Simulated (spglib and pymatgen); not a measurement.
Space group Fm-3m (No. 225); a = b = c = 6.119 Å, α = β = γ = 90.00°

```
atom  site  symmetry       x       y       z
----  ----  --------  ------  ------  ------
Tm      4b      m-3m  0.5000  0.5000  0.5000
Sb      4a      m-3m  0.0000  0.0000  0.0000
```

**Question.** How many optical modes are there at Γ, of which symmetry, and which show in IR and Raman spectra?

**Answer.** Point group m-3m, 2 atoms in the primitive cell, 6 modes. Γ = 2T1u. Acoustic: T1u. IR active: T1u. Raman active: none. Silent: none. (Labels as in phonopy's character tables, standard setting.)

**Question.** Which tensor components does the point group allow?

**Answer.** 
| Item | Result |
|---|---|
| Point group | m-3m |
| Centre of inversion | yes |
| Chiral (Sohncke) group | no |
| Spontaneous polarisation | forbidden |
| Dielectric tensor | 1 independent; non-zero ε11, ε22, ε33 |
| Piezoelectric tensor | all zero |
| Elastic tensor | 3 independent; non-zero C11, C12, C13, C22, C23, C33, C44, C55, C66 |

(Cartesian frame: a along x, b in the xy plane; Voigt indices.)

The structure is the DFT-relaxed one (GGA, GGA+U or r2SCAN) of Materials Project entry mp-2520. By spglib and pymatgen, symprec 0.01 Å.
